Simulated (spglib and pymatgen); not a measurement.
# Sr(AsPt)₂ in P4/nmm

Space group P4/nmm, origin choice 1 (No. 129); a = b = 4.543 Å, c = 9.994 Å, α = β = γ = 90.00°

| atom | site | symmetry | x | y | z |
|---|---|---|---|---|---|
| Sr | 2c | 4mm | 0.0000 | 0.5000 | 0.2519 |
| As | 2c | 4mm | 0.5000 | 0.0000 | 0.1285 |
| As | 2b | -4m2 | 0.5000 | 0.5000 | 0.5000 |
| Pt | 2a | -4m2 | 0.0000 | 0.0000 | 0.0000 |
| Pt | 2c | 4mm | 0.5000 | 0.0000 | 0.3816 |

Problem. How many optical modes are there at Γ, of which symmetry, and which show in IR and Raman spectra?

Solution. Point group 4/mmm, 10 atoms in the primitive cell, 30 modes. Γ = 3A1g + 2B1g + 5Eg + 5A2u + 5Eu. Acoustic: A2u + Eu. IR active: 4A2u + 4Eu. Raman active: 3A1g + 2B1g + 5Eg. Silent: none. (Labels as in phonopy's character tables, standard setting.)

Coordinates from mp-1079325 of the Materials Project (computed, not measured). Analysis: spglib and pymatgen, 0.01 Å.
